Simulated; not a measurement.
Ti2Ge structure problem

```yaml
crystal:
  lattice:
    - [4.51335, 0.00000, 0.00000]
    - [-2.25667, 3.90867, 0.00000]
    - [0.00000, 0.00000, 5.37160]
  atoms:
    - { symbol: Ge, position: [0.33333, 0.66667, 0.25000] }
    - { symbol: Ge, position: [0.66667, 0.33333, 0.75000] }
    - { symbol: Ti, position: [0.00000, 0.00000, 0.00000] }
    - { symbol: Ti, position: [0.00000, 0.00000, 0.50000] }
    - { symbol: Ti, position: [0.33333, 0.66667, 0.75000] }
    - { symbol: Ti, position: [0.66667, 0.33333, 0.25000] }
```

Problem. Compute the reciprocal basis b1, b2, b3 (a_i·b_j = 2π δ_ij).

Solution. rows in 1/Å:
```
1.3921  0.8037  0.0000
0.0000  1.6075  0.0000
0.0000  0.0000  1.1697
```

Zone volume 2.618 Å⁻³.

Problem. Reduce the Γ-centred 9×9×6 Monkhorst–Pack mesh by symmetry and time reversal: how many points are left?

Solution. 48 of 486.

Relaxed structure: PBE, not spin-polarised, no dispersion term. These elements were put into this structure type; it need not be a real phase. By spglib and pymatgen, symprec 0.01 Å.
